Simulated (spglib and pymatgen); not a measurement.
Space group Fd-3m, origin choice 1 (No. 227); a = 7.537 Å, b = 7.537 Å, c = 7.537 Å, α = 90.00°, β = 90.00°, γ = 90.00°

```tsv
atom	site	symmetry	x	y	z
Yb	8a	-43m	0.0000	0.0000	0.0000
Ir	16d	.-3m	0.6250	0.6250	0.6250
```

The cell is strained by +2 % along [010]; perpendicular directions and fractional coordinates are kept.

Problem. Give the symmetry of the changed crystal and its independent sites.

Solution. Tetragonal, point group 4/mmm (order 16, from 48), Pearson symbol tI12. Geometry alone; nothing is said of energy. Sites in one of the equivalent settings:

Space group I4₁/amd, origin choice 1 (No. 141); a = 5.3293 Å, b = 5.3293 Å, c = 7.6875 Å, α = 90.00°, β = 90.00°, γ = 90.00°

| atom | site | symmetry | x | y | z |
|---|---|---|---|---|---|
| Yb | 4a | -4m2 | 0.0000 | 0.0000 | 0.0000 |
| Ir | 8d | .2/m. | 0.2500 | 0.0000 | 0.3750 |

Structure: Materials Project mp-1584, relaxed with DFT. (spglib and pymatgen; tolerance 0.01 Å.)
